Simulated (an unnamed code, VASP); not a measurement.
# HgTe in two plane-wave programs

Aim: how closely do two programs agree when they are given the same cell, functional and k mesh?

Main program and level: unnamed code; plane waves, with VASP 6.6.1 beside it; zone-centre phonons at PBEsol.

### Step 1. The structure

The structure is cubic, space group F-43m (No. 216). The conventional cell has a = 6.517 Å, b = 6.517 Å, c = 6.517 Å, α = 90.00°, β = 90.00°, γ = 90.00°. Hg has 4 Te at 2.82 Å nearest. Te has 4 Hg at 2.82 Å nearest. Farther neighbours and most contacts between anions are not listed.

### Step 2. VASP: zone-centre phonons, PBEsol

Second derivatives magnify differences that forces hide, and they need a tight electronic threshold.

Lines of VASP's logs that name or quote its potential files are left out.

File INCAR:

```
SYSTEM = HgTe
PREC = Accurate
ENCUT = 450
EDIFF = 1E-08
NELM = 100
ISMEAR = 0
SIGMA = 0.05
LREAL = .FALSE.
ALGO = Normal
GGA = PS
NBANDS = 15
LORBIT = 11
LWAVE = .FALSE.
LCHARG = .FALSE.
KPAR = 4
IBRION = 8
ISIF = 2
```

File POSCAR:

```
HgTe
1.0
    0.0000000000      3.2585114791      3.2585114791
    3.2585114791      0.0000000000      3.2585114791
    3.2585114791      3.2585114791      0.0000000000
Hg Te
1 1
Direct
    0.0000000000      0.0000000000      0.0000000000
    0.7500000000      0.7500000000      0.7500000000
```

File KPOINTS:

```
Automatic mesh
0
Gamma
10 10 10
0 0 0
```

Potentials, in the order of the species: Hg and Te (PBE family, release 64).

Command:

```bash
mpirun -np 4 vasp_std
```

Numbers of over 12 decimals in the logs are rounded to 6 here.

What it wrote:

```text
[banner, memory and clock lines left out]
running    4 mpi-ranks, on    1 nodes
 distrk:  each k-point on    1 cores,    4 groups
 distr:  one band on    1 cores,    1 groups

 POSCAR found type information on POSCAR HgTe
 POSCAR found :  2 types and       2 ions
|                                                                             |
|               ----> ADVICE to this user running VASP <----                  |
|                                                                             |
|     You enforced a specific xc type in the INCAR file but a different       |
|     [... a line on the potential file left out ...]
|     I HOPE YOU KNOW WHAT YOU ARE DOING!                                     |
|                                                                             |

 LDA part: xc-table for (Slater+PW92), standard interpolation
 POSCAR, INCAR and KPOINTS ok, starting setup
 FFT: planning ... GRIDC
 FFT: planning ... GRID_SOFT
 FFT: planning ... GRID
 WAVECAR not read
 entering main loop
       N       E                     dE             d eps       ncg     rms          rms(c)
DAV:   1     0.960538393376E+02    0.96054E+02   -0.75059E+03  1434   0.923E+02
DAV:   2    -0.112373894067E+01   -0.97178E+02   -0.91766E+02  1592   0.228E+02
DAV:   3    -0.457531071991E+01   -0.34516E+01   -0.34432E+01  1809   0.442E+01
DAV:   4    -0.460809697965E+01   -0.32786E-01   -0.32785E-01  2013   0.386E+00
DAV:   5    -0.460825107041E+01   -0.15409E-03   -0.15409E-03  1851   0.213E-01    0.727E+00
DAV:   6    -0.438824937930E+01    0.22000E+00   -0.46198E-01  1543   0.951E+00    0.588E+00
DAV:   7    -0.437841519852E+01    0.98342E-02   -0.99580E-02  1599   0.224E+00    0.222E+00
DAV:   8    -0.437648394288E+01    0.19313E-02   -0.99144E-03  1585   0.120E+00    0.578E-01
DAV:   9    -0.437623129661E+01    0.25265E-03   -0.72822E-04  1795   0.316E-01    0.110E-01
DAV:  10    -0.437623999283E+01   -0.86962E-05   -0.78205E-05  1637   0.847E-02    0.496E-02
DAV:  11    -0.437624668572E+01   -0.66929E-05   -0.18916E-05  1648   0.344E-02    0.241E-02
DAV:  12    -0.437624570495E+01    0.98077E-06   -0.30925E-06  1529   0.146E-02    0.132E-02
DAV:  13    -0.437624570778E+01   -0.28360E-08   -0.24989E-07  1879   0.342E-03    0.789E-03
DAV:  14    -0.437624562886E+01    0.78928E-07   -0.15560E-07  1494   0.416E-03    0.110E-03
DAV:  15    -0.437624562955E+01   -0.69031E-09   -0.20659E-08  1725   0.938E-04
   1 F= -.43762456E+01 E0= -.43762067E+01  d E =-.778102E-04
 Linear response reoptimize wavefunctions to high precision
DAV:   1    -0.437624564504E+01   -0.15494E-07   -0.47936E-10  1209   0.171E-04
DAV:   2    -0.437624564504E+01    0.22737E-12   -0.63702E-11   831   0.578E-05
 Linear response DOF=           2
 Linear response progress:
  Degree of freedom:   1/  2
       N       E                     dE             d eps       ncg     rms          rms(c)
RMM:   1    -0.380183623109E+00   -0.38018E+00   -0.15411E-01  8287   0.275E+00
RMM:   2    -0.378651143827E+00    0.15325E-02   -0.16607E-03  7835   0.288E-01    0.115E-01
RMM:   3    -0.378191836657E+00    0.45931E-03   -0.68811E-05  8544   0.503E-02    0.687E-02
RMM:   4    -0.377758763183E+00    0.43307E-03   -0.47228E-05  8316   0.385E-02    0.144E-02
RMM:   5    -0.377740257164E+00    0.18506E-04   -0.18865E-06  8850   0.879E-03    0.191E-03
RMM:   6    -0.377749407159E+00   -0.91500E-05   -0.31058E-08  8981   0.124E-03    0.567E-04
RMM:   7    -0.377749674284E+00   -0.26712E-06   -0.32519E-08  8630   0.757E-04    0.128E-04
RMM:   8    -0.377749316115E+00    0.35817E-06   -0.55093E-09  9138   0.177E-04    0.478E-05
RMM:   9    -0.377749687808E+00   -0.37169E-06   -0.41847E-09  8478   0.123E-04    0.868E-06
RMM:  10    -0.377749691946E+00   -0.41381E-08   -0.27384E-09  9346   0.273E-05    0.377E-06
 first order change of Fermi-energy  -0.92068E-04
 force on displaced ion       1 direction 1 :  -3.436  -0.000  -0.000
 Linear response progress:
  Degree of freedom:   2/  2
       N       E                     dE             d eps       ncg     rms          rms(c)
RMM:   1    -0.471650553333E-01   -0.47165E-01    0.61576E-02 12552   0.103E+00
RMM:   2    -0.477636417679E-01   -0.59859E-03   -0.16663E-03  7992   0.268E-01    0.119E-01
RMM:   3    -0.477977425861E-01   -0.34101E-04   -0.10032E-04  8282   0.592E-02    0.731E-02
RMM:   4    -0.478889894971E-01   -0.91247E-04   -0.28981E-05  8307   0.328E-02    0.866E-03
RMM:   5    -0.478985897027E-01   -0.96002E-05   -0.11370E-06  8519   0.616E-03    0.435E-03
RMM:   6    -0.479013971709E-01   -0.28075E-05   -0.31434E-08  8413   0.208E-03    0.145E-03
RMM:   7    -0.479001845133E-01    0.12127E-05    0.39845E-08  8512   0.677E-04    0.567E-04
RMM:   8    -0.479007269706E-01   -0.54246E-06   -0.96312E-09  8506   0.298E-04    0.966E-05
RMM:   9    -0.479008548473E-01   -0.12788E-06   -0.16569E-08  7723   0.115E-04    0.260E-05
RMM:  10    -0.479009158790E-01   -0.61032E-07   -0.92922E-09  8799   0.366E-05    0.123E-05
RMM:  11    -0.479009343517E-01   -0.18473E-07   -0.11754E-08  8816   0.141E-05    0.192E-06
RMM:  12    -0.479009349187E-01   -0.56697E-09    0.33321E-09  7330   0.719E-06    0.306E-07
 first order change of Fermi-energy   0.32663E-03
 force on displaced ion       2 direction 1 :  -3.450   0.000   0.000
 Linear response finished
```

Parts of OUTCAR (step 2):

```text
ion  position               nearest neighbor table
   1  0.000  0.000  0.000-   2 2.82   2 2.82   2 2.82   2 2.82
   2  0.750  0.750  0.750-   1 2.82   1 2.82   1 2.82   1 2.82

  LATTYP: Found a face centered cubic cell.
 ALAT       =     6.5170229582

 Subroutine GETGRP returns: Found 24 space group operations
 (whereof 24 operations were pure point group operations)

The static configuration has the point symmetry T_d .

 Found     47 irreducible k-points:

   k-points           NKPTS =     47   k-points in BZ     NKDIM =     47   number of bands    NBANDS=     15

   dimension x,y,z NGX =    32 NGY =   32 NGZ =   32
   dimension x,y,z NGXF=    64 NGYF=   64 NGZF=   64

   ENCUT  =  450.0 eV  33.07 Ry    5.75 a.u.   7.97  7.97  7.97*2*pi/ulx,y,z

   NELECT =      18.0000    total number of electrons

 k-points in reciprocal lattice and weights: Automatic mesh
   0.00000000  0.00000000  0.00000000       0.001
   0.10000000  0.00000000  0.00000000       0.008
   0.20000000  0.00000000  0.00000000       0.008
   0.30000000  0.00000000  0.00000000       0.008
   0.40000000  0.00000000  0.00000000       0.008
   0.50000000  0.00000000  0.00000000       0.004
   0.10000000  0.10000000  0.00000000       0.006
   0.20000000  0.10000000  0.00000000       0.024
   0.30000000  0.10000000  0.00000000       0.024
[...]
-0.30000000  0.40000000  0.20000000       0.024
  -0.30000000  0.50000000  0.20000000       0.012

 average (electrostatic) potential at core
       1 -40.4284       2 -91.4321

  Total       -0.0005880     -0.0005880     -0.0005880      0.0000000     -0.0000000      0.0000000
  in kB       -0.0136151     -0.0136151     -0.0136151      0.0000000     -0.0000000      0.0000000
  external PRESSURE =      -0.0136151 kB  Pullay stress =       0.0000000 kB

  energy-cutoff  :      450.00
  volume of cell :       69.20
      direct lattice vectors                 reciprocal lattice vectors
     0.000000000  3.258511479  3.258511479    -0.153444296  0.153444296  0.153444296
     3.258511479  0.000000000  3.258511479     0.153444296 -0.153444296  0.153444296
     3.258511479  3.258511479  0.000000000     0.153444296  0.153444296 -0.153444296

 POSITION                                       TOTAL-FORCE (eV/Angst)
 -----------------------------------------------------------------------------------
      0.00000      0.00000      0.00000         0.000000     -0.000000     -0.000000
      4.88777      4.88777      4.88777        -0.000000      0.000000      0.000000
 -----------------------------------------------------------------------------------
    total drift:                                0.000000      0.000000      0.000000

 Eigenvectors and eigenvalues of the dynamical matrix
 ----------------------------------------------------

   1 f  =    3.285468 THz    20.643207 2PiTHz  109.591429 cm-1    13.587599 meV
             X         Y         Z           dx          dy          dz
      0.000000  0.000000  0.000000     0.000000    0.000000   -0.622804
      4.887767  4.887767  4.887767     0.000000    0.000000    0.782378

   2 f  =    3.285468 THz    20.643207 2PiTHz  109.591429 cm-1    13.587599 meV
             X         Y         Z           dx          dy          dz
      0.000000  0.000000  0.000000    -0.000000    0.622804   -0.000000
      4.887767  4.887767  4.887767     0.000000   -0.782378    0.000000

   3 f  =    3.285468 THz    20.643207 2PiTHz  109.591429 cm-1    13.587599 meV
             X         Y         Z           dx          dy          dz
      0.000000  0.000000  0.000000     0.622804    0.000000    0.000000
      4.887767  4.887767  4.887767    -0.782378   -0.000000    0.000000

   4 f/i=    0.003081 THz     0.019358 2PiTHz    0.102770 cm-1     0.012742 meV
             X         Y         Z           dx          dy          dz
      0.000000  0.000000  0.000000     0.000726   -0.755766    0.202317
      4.887767  4.887767  4.887767     0.000578   -0.601620    0.161052

   5 f/i=    0.003081 THz     0.019358 2PiTHz    0.102770 cm-1     0.012742 meV
             X         Y         Z           dx          dy          dz
      0.000000  0.000000  0.000000     0.782377    0.000558   -0.000724
      4.887767  4.887767  4.887767     0.622804    0.000444   -0.000576

   6 f/i=    0.003081 THz     0.019358 2PiTHz    0.102770 cm-1     0.012742 meV
             X         Y         Z           dx          dy          dz
      0.000000  0.000000  0.000000     0.000555    0.202317    0.755766
      4.887767  4.887767  4.887767     0.000442    0.161053    0.601620

 ELASTIC MODULI CONTR FROM IONIC RELAXATION (kBar)
 Direction    XX          YY          ZZ          XY          YZ          ZX
 --------------------------------------------------------------------------------
 XX          -0.0000     -0.0000      0.0000      0.0000     -0.0000     -0.0000
 YY          -0.0000     -0.0000     -0.0000      0.0000      0.0000     -0.0000
 ZZ          -0.0000     -0.0000     -0.0000     -0.0000      0.0000     -0.0000
 XY           0.0000      0.0000     -0.0000   -147.5498      0.0000      0.0000
 YZ          -0.0000      0.0000      0.0000      0.0000   -147.5498      0.0000
 ZX          -0.0000     -0.0000     -0.0000      0.0000      0.0000   -147.5498
 --------------------------------------------------------------------------------
```

Energies printed during the response cycles are not total energies of the cell.

### Step 3. The unnamed code: zone-centre phonons, PBEsol

The unnamed code runs on its default PAW (the set named soft_2) files.

The same cell, functional, mesh and smearing now go to the unnamed code, which takes its cutoff from its data sets.

File input.yaml:

```yaml
crystal:
  lattice:
    - [0.0, 3.2585114791, 3.2585114791]
    - [3.2585114791, 0.0, 3.2585114791]
    - [3.2585114791, 3.2585114791, 0.0]
  atoms:
    - { symbol: Hg, position: [0.0, 0.0, 0.0] }
    - { symbol: Te, position: [0.75, 0.75, 0.75] }
hamiltonian:
  xc: pbesol
  pseudopotentials: { kind: paw }
kpoints:
  mp_grid: { grid: [10, 10, 10] }
scf:
  occupations: { method: gaussian, width: 0.05 }
phonons:
  method: dfpt
  qpoints: [[0, 0, 0]]
```

Command:

```bash
dft run input.yaml --threads 4 --pin off --max-ram 9216MiB --backend cpu --events-out ev --progress --plain --runs-dir out
```

What it wrote:

```text
zone centre: on kpoints.mp_grid the ground state, and the responses unless they are solved on pairs of k-points, stand on 102 of the mesh's 1000 k-points, reduced under 8 symmetry operations, with k and −k counted as one. Each operation leaves every solved displacement unchanged or reverses it
Engine: dft, aarch64-unknown-linux-gnu
Pseudopotentials: kind: paw
Pseudopotential: Hg, paw, valence charge 20, recommended cutoff 420 eV (normal), Hg.paw
Pseudopotential: Te, paw, valence charge 16, recommended cutoff 420 eV (normal), Te.paw
Functional definition: PBEsol
  exchange = pbesol_x
  correlation = pbesol_c
Crystal: 2 atoms, lattice volume = 69.197 Å³
Basis set: ecut = 420 eV, 1363 PW (Γ), exchange–correlation on 64×64×64 points (8 copies of the dense FFT grid, shifted against one another)
Bands: 22, of which v1, the nominal top of the filled ones, is band 18 counted from 1 (17 counted from 0)
Symmetry: 24 space group operations
k-points: 102 of 1000 (irreducible under 8 space group operations, time reversal used)
Non-local potential: Hg, projectors of the file, l = 0: 3, l = 1: 2, l = 2: 2, l = 3: 1
Non-local potential: Te, projectors of the file, l = 0: 2, l = 1: 2, l = 2: 2, l = 3: 2
PAW form: soft (Blöchl's): semilocal exchange-correlation on the pseudo side does not see the compensation charge
PAW frozen core: Hg, regenerated for the run's functional, and the local potential with it (the file was generated under x = pbe(κ = 0.804, μ = 0.219515), c = pbe(β = 0.066725))
PAW frozen core: Te, regenerated for the run's functional, and the local potential with it (the file was generated under x = pbe(κ = 0.804, μ = 0.219515), c = pbe(β = 0.066725))
PAW one-centre angular grid: Hg, 590 points (default); XC on 64 Gauss nodes
PAW one-centre angular grid: Te, 590 points (default); XC on 64 Gauss nodes
Initial density: superposition of atomic densities (neutral atoms: chi_scale 0, normalization atom), corrected by the library's trained network
Initial wavefunctions: pseudopotential atomic-orbital guess
Functional: x = pbesol(κ = 0.804, μ = 0.123457), c = pbesol(β = 0.046)
SCF iter   1: F=—  HF=-20569.816699 eV  |F-HF|=—  |Δ(HF+E_count)|=         —  Δρ=2.68e-3  dr2=7.99e-3  ethr=1.77e-3  ⟨swp⟩=6.1  Hψ=10639  notcnv=0
preconditioner: auto → none  [insulator: Δε(μ)=0.469 eV  Ē_g=10.418 eV  σ=0.050 eV  W_gap=0.67  n_scr=14 (ndim 8)  ℏωp=18.9 eV  f_vac=0.187  D(μ)=0.06/eV (n_scr^D=0)  ε∞_Penn≈4.3]
SCF iter   2: F=—  HF=-20569.814484 eV  |F-HF|=—  |Δ(HF+E_count)|=   2.22e-3  Δρ=8.09e-4  dr2=3.05e-4  ethr=2.22e-5  ⟨swp⟩=2.9  Hψ=5045  notcnv=0
SCF iter   3: F=—  HF=-20569.814715 eV  |F-HF|=—  |Δ(HF+E_count)|=   2.32e-4  Δρ=4.08e-4  dr2=7.34e-5  ethr=8.47e-7  ⟨swp⟩=2.0  Hψ=3050  notcnv=0
SCF iter   4: F=—  HF=-20569.814795 eV  |F-HF|=—  |Δ(HF+E_count)|=   8.02e-5  Δρ=1.62e-4  dr2=2.07e-5  ethr=2.04e-7  ⟨swp⟩=2.0  Hψ=3162  notcnv=0
SCF iter   5: F=—  HF=-20569.814795 eV  |F-HF|=—  |Δ(HF+E_count)|=   7.64e-7  Δρ=2.02e-5  dr2=1.69e-7  ethr=5.75e-8  ⟨swp⟩=2.0  Hψ=3061  notcnv=0
SCF iter   6: F=—  HF=-20569.814798 eV  |F-HF|=—  |Δ(HF+E_count)|=   3.57e-6  Δρ=3.51e-6  dr2=7.09e-9  ethr=4.70e-10  ⟨swp⟩=2.0  Hψ=3164  notcnv=0
SCF iter   7: F=—  HF=-20569.814798 eV  |F-HF|=—  |Δ(HF+E_count)|=   7.23e-9  Δρ=5.64e-7  dr2=1.40e-10  ethr=1.97e-11  ⟨swp⟩=2.0  Hψ=4017  notcnv=0
SCF iter   8: F=-20569.814798 eV  HF=-20569.814798 eV  |F-HF|=1.09e-11  |Δ(HF+E_count)|=  3.75e-10  Δρ=8.37e-8  dr2=4.56e-12  ethr=1.00e-12  ⟨swp⟩=7.0  Hψ=10267  notcnv=0
the search or the solves at the SCF's close seem to have found levels that the self-consistency loop had missed (the run counts 2). By its estimate they hold under 1e-12 electrons; where the run keeps them, the occupations were computed again with them
SCF 1 converged in 8 iterations: F = -20569.814798 eV  dr2 = 4.56e-12
  greatest PAW one-centre occupation: 1.000 electrons in one spin orbital (limit 2), on the Hg atom at site 0 (counted from 0), in its partial waves of l = 0
DFPT response loops at Γ: preconditioner auto → none (partly filled bands, converged f_vac=0.185); β = 0.50; Broyden in place of MSR1
SCF converged after 8 iterations
Free energy (F): -20569.814798 eV
Harris-Foulkes:  -20569.814798 eV  (|F-HF|=1.09e-11)
Internal energy: -20569.814720 eV  (E = F + TS)
E sigma→0 (E₀):  -20569.814759 eV
Entropy (-TS):   -0.000078 eV (-0.039 meV/atom)
Fermi energy:    8.209902 eV
--- Per-component energies (eV) ---
  E_band       = -786.827314
  E_kinetic    = 784.076704
  E_local      = -4861.603266  (includes V_loc(G=0)·N_el)
  E_nonlocal   = -231.598192
  E_hartree    = 2355.496606
  E_xc         = -341.807829
  E_vxc        = -365.212103  (∫ρ·V_xc dr)
  E_paw        = -14385.282688  (= ΣΔE_a)
  E_vpaw       = -823.484193  (= ΣTr[D̂ρ^β])
  E_aug_tail   = 0.000705  (compensation charges beyond the density's cutoff)
  E_ewald      = -3889.800227
  E_core_change = 0.703466  (= ΣΔE_core)
  E_smearing   = -0.000078  (= −TS)
  E_closure    = 0.000000  (closes the sum)
  Σ components = -20569.814798   (vs F -20569.814798, Δ=0.00e0)
--- Band table (eV; the first three rows and the last of 102) ---
  k-point 0: bands = [... 14 lower, 1.5020, 7.3384, 8.1946, 8.1946, 8.1946, 12.4388, 12.4388, 12.4388]
  k-point 1: bands = [... 14 lower, 1.5005, 6.5872, 8.0841, 8.0841, 8.6737, 12.3085, 12.5892, 12.5892]
  k-point 2: bands = [... 14 lower, 1.4994, 5.4362, 7.8220, 7.8220, 8.9876, 12.5954, 12.9121, 12.9121]
  k-point 101: bands = [... 14 lower, 2.0640, 2.8013, 5.6649, 5.7518, 11.0897, 12.2504, 13.9920, 14.4931]
--- Phonons (Γ-DFPT): 2 representative perturbations + reference, on 102 of 1000 k-points (Σ response iterations 6) ---
  k mesh reduced under 8 symmetry operations, with k and −k counted as one. Each operation leaves every solved displacement unchanged or reverses it
  ASR residual: 1.643e-4 → 0.000e0 eV/Å²; symmetrization residual: 6.224e-5 eV/Å²
  ASR residual per site (eV/Å²): 1.64e-4 2.33e-6
  Γ frequencies (cm⁻¹): 0.00 0.00 0.00 107.96 107.96 107.96
  non-analytic LO–TO correction: not included (Born effective charges unavailable; polar crystals: no LO–TO splitting at Γ)
--- Phonons (arbitrary-q DFPT): 1 explicit q-point ---
  q = [0, 0, 0] (of the zone-centre solve; hermiticity 3.72e-5, symmetrization 3.62e-13): -0.00 0.00 0.00 107.96 107.96 107.96
  sum rule: each row above includes the acoustic sum rule's correction from the zone centre's row sums; it moved no ω² by more than (0.47 cm⁻¹)²
```

Run time: 11 s. Hardware: 4 threads of Arm Neoverse V2, shared host; peak memory 0.71 GiB.

### Step 4. Differences

Known differences besides the PAW data sets themselves: the data sets hold 36 valence electrons in the unnamed code (default PAW (the set named soft_2) files) and 18 in VASP; the cutoff is 420 eV in the unnamed code and 450 eV in VASP; the unnamed code makes its cores anew for this functional, VASP keeps those of its PBE data sets; VASP leaves aspherical gradient terms in its spheres out (LASPH is not set), the unnamed code keeps them. Total energies have different zeros and are not compared.

Compared:

```
          quantity  unnamed  VASP  difference
mode 4 to 6 (cm⁻¹)   108.0  109.6     -1.49 %
```

### Step 5. Summary of results

| Property | Result |
| --- | --- |
| difference in mode 4 to 6 (zone-centre phonons, PBEsol) | -1.5 % |

The difference in mode 4 to 6 is -1.5 % (zone-centre phonons, PBEsol), within the 3 % picked in this series as the mark of a large difference. 1 further run on this material is not shown. How closely two codes agree says nothing of how well the functional describes the real material.

[Lines on the potential files, build, host, timing and source positions are cut from VASP's logs without a mark.]

[Logs are printed without paths, hosts, clocks, repeated set-up lines and the standing remarks that a program may print on its own settings, such as how far it seeks lower states.]

[Hosts, paths, dates, database ids (printed as entryN), source tags and the programs' standing remarks are cut or masked in the printed files.]
